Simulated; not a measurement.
## How AgS (hypothetical, Fm-3m) expands on warming

How much does AgS (hypothetical) expand with temperature? The crystal structure is hypothetical: it was made by swapping elements on a known structure type.

Calculated with an electronic-structure code; DFT PBEsol, scalar-relativistic, plane waves, PAW.

This is a report of a sequence of runs, with most program output left out.

## 1. The starting structure

Symmetry: Fm-3m, No. 225, cubic system. Conventional cell: a = 4.819 Å, b = 4.819 Å, c = 4.819 Å, α = 90.00°, β = 90.00°, γ = 90.00°. Nearest to Ag lie 6 S at 2.41 Å. Nearest to S lie 6 Ag at 2.41 Å. Farther neighbours and most contacts between anions are not listed.

## 2. Probe on a coarse mesh

A cheap single point shows whether the cell is a metal or an insulator and how far it is from rest; that sets the k-mesh and the occupations of what follows.

input.yaml

```yaml
crystal:
  lattice:
    - [0.0, 2.40937, 2.40937]
    - [2.40937, 0.0, 2.40937]
    - [2.40937, 2.40937, 0.0]
  atoms:
    - { symbol: Ag, position: [0.0, 0.0, 0.0] }
    - { symbol: S, position: [0.5, 0.5, 0.5] }
kpoints:
  mp_grid: { grid: [6, 6, 6] }
hamiltonian:
  xc: pbesol
scf:
  occupations: { method: gaussian, width: 0.1 }
output:
  forces: true
  stress: true
  eigenvalues: true
```

Run with:

```bash
> dft run input.yaml --threads 4 --pin off --max-ram 8192MiB --backend cpu --events-out ev --progress --plain --runs-dir out
```

It took 0.53 s on 4 threads of Arm Neoverse N1, shared host; peak memory 0.31 GiB.

This run has no spin polarisation although its electron count is odd.

Numbers from this step:

```
pressure          : 38.67 GPa
volume per atom   : 13.99 Å³
gap on the k-mesh : 0 eV
```

The start is under 39 GPa at this level and looks like a metal on this mesh.

## 3. A loose first relaxation

The start is far from rest, so a relaxation with loose thresholds first brings it near the minimum.

Changes to input.yaml since step 2:

```diff
@@ -9,3 +9,3 @@
 kpoints:
-  mp_grid: { grid: [6, 6, 6] }
+  mp_grid: { grid: [8, 8, 8] }
 hamiltonian:
@@ -18 +18,6 @@
   eigenvalues: true
+relax:
+  adjacent_minimum: "off"
+  f_tol: 0.05
+  max_steps: 80
+  cell: { stress_tol: 0.5 }
```

The job ended after 2.6 s (4 threads; peak memory 0.34 GiB).

Relaxation path:

```tsv
step	energy less that of the first step (eV)	largest force component (eV/Å)	pressure (GPa)	volume (Å³)
1	0.0000	0.0000	38.14	27.97
2	-0.5817	0.0000	8.99	32.27
3	-0.6378	0.0000	2.59	33.87
4	-0.6438	0.0000	-0.18	34.72
5*	-0.6461	0.0000	-0.04	34.72
```

Relaxation steps marked * repeat the geometry before them on a plane-wave basis chosen anew for their cell, so energy and pressure can jump there.

Forces are held to the 48 operations that the run works with; a distortion that breaks them can't arise in this run.

```tsv
conventional cell, symmetrised	before	after	change
a (Å)	4.819	5.178	+7.5 %
b (Å)	4.819	5.178	+7.5 %
c (Å)	4.819	5.178	+7.5 %
volume (Å³/atom)	13.99	17.36	+24.1 %
```

The relaxed structure:

```xyz
2
Lattice="0.0000 2.5892 2.5892 2.5892 0.0000 2.5892 2.5892 2.5892 0.0000" Properties=species:S:1:pos:R:3 pbc="T T T"
Ag    0.0000    0.0000    0.0000
S     2.5892    2.5892    2.5892
```

Numbers from this step:

| Property | Result |
| --- | --- |
| pressure | -0.04036 GPa |
| volume per atom | 17.36 Å³ |

The relaxation ends with a pressure of -0.04 GPa.

## 4. Finding the static equilibrium

The vibrations must be taken about the equilibrium of this functional, not about the starting cell, so the structure is relaxed.

input.yaml, the sections that differ from step 3:

```yaml
crystal:
  lattice:
    - [0.0, 2.5891976805, 2.5891976805]
    - [2.5891976805, 0.0, 2.5891976805]
    - [2.5891976805, 2.5891976805, 0.0]
  atoms:
    - { symbol: Ag, position: [0.0, 0.0, 0.0] }
    - { symbol: S, position: [0.5, 0.5, 0.5] }
kpoints:
  mp_grid: { grid: [14, 14, 14] }
relax:
  adjacent_minimum: "off"
  f_tol: 0.005
  max_steps: 80
  cell: { stress_tol: 0.05 }
# hamiltonian, scf, output: as in step 3
```

It took 3 s on 4 threads; peak memory 0.41 GiB.

Little changed from the start: no atom moved by 0.005 Å and no cell edge by 0.1 %.

This step gave:

```yaml
pressure: 0.02138 GPa
```

## 5. Relaxing to small residual forces and stress

The thresholds are tightened for a last relaxation ahead of the phonons, and where mesh or smearing change with them the cell follows.

input.yaml, the sections that differ from step 4:

```yaml
kpoints:
  mp_grid: { grid: [16, 16, 16] }
scf:
  occupations: { method: methfessel_paxton, width: 0.2 }
relax:
  adjacent_minimum: "off"
  f_tol: 0.001
  max_steps: 60
  cell: { stress_tol: 0.01 }
# crystal, hamiltonian, output: as in step 4
```

The job ended after 5.3 s (4 threads; peak memory 0.43 GiB; 19 s of CPU time).

Little changed from the start: no atom moved by 0.005 Å and no cell edge by 0.1 %.

Numbers from this step:

```yaml
pressure: -0.001971 GPa
```

The residual pressure is -0.0020 GPa, small enough for phonons.

## 6. Phonons on strained cells, q-mesh 2×2×2

The study relaxes the crystal at several strains, solves the phonons on some of them and minimises the free energy at each temperature (static energy, vibrations, the electrons in a metal, and PV under a set pressure); the q-mesh sets how far the force constants reach.

input.yaml, the sections that differ from step 5:

```yaml
crystal:
  lattice:
    - [0.0, 2.5894775758, 2.5894775758]
    - [2.5894775758, 0.0, 2.5894775758]
    - [2.5894775758, 2.5894775758, 0.0]
  atoms:
    - { symbol: Ag, position: [0.0, 0.0, 0.0] }
    - { symbol: S, position: [0.5, 0.5, 0.5] }
output:
  eigenvalues: true
phonons:
  method: dfpt
  qmesh: [2, 2, 2]
  temperatures: { t_max: 800.0, t_step: 50 }
  thermal_expansion: {}
# kpoints, hamiltonian, scf: as in step 5
# relax: removed
```

Run time: 4.2 min. Hardware: 4 threads; peak memory 1.9 GiB.

The run ended with an error.

The program's message: “vibrations stand at or below zero in cell 4 (1.000 modes a cell, the lowest at -82.2 cm⁻¹): the crystal is at no minimum there, or its k-points are too few: type the crystal that it becomes, another p …”

## 7. Phonons on strained cells, q-mesh 4×4×4

Thermal expansion follows from how the free energy of the vibrations (and of the electrons in a metal) changes with strain, so the program makes strained cells, their phonons and a fit in one run.

Changes to input.yaml since step 6:

```diff
@@ -18,3 +18,3 @@
   method: dfpt
-  qmesh: [2, 2, 2]
+  qmesh: [4, 4, 4]
   temperatures: { t_max: 800.0, t_step: 50 }
```

It took 27 min on 4 threads; peak memory 5.4 GiB.

The run ended with an error.

The program's message: “vibrations stand at or below zero in cell 4 (0.312 modes a cell, the lowest at -90.4 cm⁻¹): the crystal is at no minimum there, or its k-points are too few: type the crystal that it becomes, another p …”

## 8. Phonons of the refused cell

The study refused this cell, so its phonons are run alone to see which modes are imaginary.

input.yaml, the sections that differ from step 7:

```yaml
phonons:
  method: dfpt
  qmesh: [4, 4, 4]
  temperatures: { t_max: 1000, t_step: 50 }
  qpath:
    path:
      - [[0.0, 0.0, 0.0], [0.5, 0.0, 0.5], [0.625, 0.25, 0.625]]
      - [[0.375, 0.375, 0.75], [0.0, 0.0, 0.0], [0.5, 0.5, 0.5], [0.5, 0.25, 0.75], [0.5, 0.0, 0.5]]
    npoints: 10
# crystal, kpoints, hamiltonian, scf, output: as in step 7
```

Run time: 14 min. Hardware: 4 threads; peak memory 4.6 GiB.

This step gave:

```
Γ frequencies                : 0, 0, 0, 241.7, 241.7, 241.7 cm⁻¹ (negative: imaginary)
lowest frequency on the path : -86.56 cm⁻¹
point group                  : m-3m
highest frequency            : 273.3 cm⁻¹
```

No LO-TO term. The phonon branches at the labelled points (cm⁻¹):

```tsv
point	branch 1	branch 2	branch 3	branch 4	branch 5	branch 6
Γ	0	0	0	242	242	242
halfway	43	43	101	132	241	241
X	65	65	102	257	257	272
halfway	69	78	102	245	246	273
U	71	100	105	205	221	270
jump to K	71	100	105	205	221	270
halfway	-46	49	124	125	189	238
Γ	0	0	0	242	242	242
halfway	59	59	107	185	185	223
L	-82	-82	117	117	148	233
halfway	70	96	127	132	199	242
W	86	86	114	126	254	254
halfway	71	86	101	211	256	271
X	65	65	102	257	257	272
```

Tetrahedra on 24 24 24, mean over bins of 5 cm⁻¹. The phonon density of states by wavenumber; read off at these points:

wavenumber (cm⁻¹), phonon density of states (1/cm⁻¹/cell) and a bar:
```
      -92     0.0000 
      -78     0.0017 #
      -58     0.0029 ##
      -42     0.0021 #
      -22     0.0018 #
       -8     0.0018 #
       12     0.0023 #
       28     0.0050 ###
       48     0.0204 ############
       62     0.0251 ##############
       72     0.0500 #############################
       82     0.0226 #############
       98     0.0319 ##################
      108     0.0469 ###########################
      118     0.0412 ########################
      132     0.0276 ################
      138     0.0408 #######################
      152     0.0130 #######
      168     0.0098 ######
      188     0.0158 #########
      202     0.0152 #########
      222     0.0169 ##########
      238     0.0526 ##############################
      258     0.0205 ############
      272     0.0043 ##
```

No LO-TO term. Modes at Γ, with each element's share of the kinetic energy:

```tsv
mode	frequency (cm⁻¹)	symmetry	Ag %	S %
1	0.0	T1u	77	23
2	0.0	T1u	77	23
3	0.0	T1u	77	23
4	241.7	T1u	23	77
5	241.7	T1u	23	77
6	241.7	T1u	23	77
```

Displacements in mode 4 (241.7 cm⁻¹), the largest set to 1:
```
Ag1  0.00  0.08 -0.30
S2   0.00 -0.26  1.00
```

Lowest modes at the softest wavevector of the mesh; phase exp(i q.(R + tau)). Modes at q = (0.250, -0.250, 0.000), with each element's share of the kinetic energy (negative means imaginary):

```tsv
mode	frequency (cm⁻¹)	Ag %	S %
1	-90.2	1	99
2	68.5	84	16
3	119.2	99	1
4	137.3	100	0
5	185.9	0	100
6	239.9	16	84
```

Displacements in mode 1 (-90.2 cm⁻¹), the largest set to 1, in the home cell:
```
Ag1 -0.07 -0.07  0.00
S2   1.00  1.00  0.00
```

Displacements in mode 3 (119.2 cm⁻¹), the largest set to 1, in the home cell:
```
Ag1 1.00 1.00 0.00
S2  0.22 0.22 0.00
```

The modes has structure finer than the step of the table below, so its rows give means over 20 cm⁻¹, whole bins alone (the curve runs from -99 to 292 cm⁻¹). Peaks (cm⁻¹: height): Ag 72.9: 0.0350, 109.8: 0.0359, 136.8: 0.0267, 239.9: 0.00773; S -57.2: 0.00597, 53.3: 0.0113, 109.8: 0.0109, 185.9: 0.0151, 203.1: 0.0156, 239.9: 0.0443.

Phonopy on the run's constants, 19x19x19 mesh, Gaussian sigma 2.8 cm⁻¹. Modes against wavenumber; means over each step; values in 1/cm⁻¹/cell:

```tsv
wavenumber (cm⁻¹)	Ag	S
-80	2.6e-5	0.00175
-60	1.5e-4	0.00372
-40	1.9e-4	0.00188
-20	1.2e-4	6.4e-4
0	1.1e-4	4.7e-4
20	0.00131	0.00154
40	0.00822	0.00608
60	0.0186	0.00901
80	0.0245	0.00789
100	0.0274	0.00709
120	0.0262	0.00617
140	0.0212	0.00518
160	0.00493	0.00566
180	0.00306	0.00961
200	0.00254	0.0123
220	0.00289	0.0159
240	0.00602	0.0371
260	0.00239	0.0167
280	1.3e-4	0.00123
```

The lowest solved frequency is -90.2 cm⁻¹, so the cell is unstable here and gives no valid free energy.

## 9. Results

* lowest frequency at the solved wavevectors: -90.2 cm⁻¹

In words: With imaginary harmonic modes at the relaxed cell the quasi-harmonic free energy is undefined, so no expansion is obtained for this phase at this level. The softest solved mode is 90i cm⁻¹ at q = (0, 0.25, -0.25), and 2 of 8 solved wavevectors carry a mode beyond 8i cm⁻¹. In a metal soft modes also hang on the k-mesh and the smearing, which were not converged here. The PAW files were made for PBE and are used here under another functional, for which the program regenerates the frozen cores. The cell has an odd number of electrons and the run has no spin polarisation, so it is forced to be a metal; the real compound may order or distort.

[Logs are printed without paths, hosts, clocks, repeated set-up lines and the standing remarks that a program may print on its own settings, such as how far it seeks lower states.]

[Hosts, paths, dates, database ids (printed as entryN), source tags and the programs' standing remarks are cut or masked in the printed files.]

[A step with changed settings may run another functional than the one named; its input shows which.]

[Pressures of single members of a volume series are the stress at the run's cutoff; with an incomplete basis they can lie off −dE/dV of the same runs, and they are not shown converged.]
